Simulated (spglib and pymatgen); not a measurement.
An unreduced description of a crystal follows.

```xyz
4
Lattice="0.0000 0.0000 5.2769 0.0000 -5.0553 -5.2769 3.0513 0.0000 0.0000" Properties=species:S:1:pos:R:3 pbc="T T T"
Li     0.4518    -0.7830     1.6895
Li     1.9774    -0.7830     4.3220
Li     1.9774    -3.3106     0.8530
Mg     0.4518    -3.3106    -1.7500
```

Problem. Find the space group, the conventional cell and the occupied Wyckoff positions.

Solution. Orthorhombic, point group mm2, Pearson symbol oP4; the primitive cell holds 4 atoms. Sites, in one of the equivalent choices of origin:

Space group Pmm2 (No. 25); a = 3.0513 Å, b = 5.0553 Å, c = 5.2769 Å, α = β = γ = 90.00°

| atom | site | symmetry | x | y | z |
|---|---|---|---|---|---|
| Li | 1a | mm2 | 0.0000 | 0.0000 | 0.9945 |
| Li | 1c | mm2 | 0.5000 | 0.0000 | 0.4934 |
| Li | 1d | mm2 | 0.5000 | 0.5000 | 0.8360 |
| Mg | 1b | mm2 | 0.0000 | 0.5000 | 0.3427 |

Structure: Materials Project mp-976139, relaxed with DFT. By spglib and pymatgen, symprec 0.01 Å.
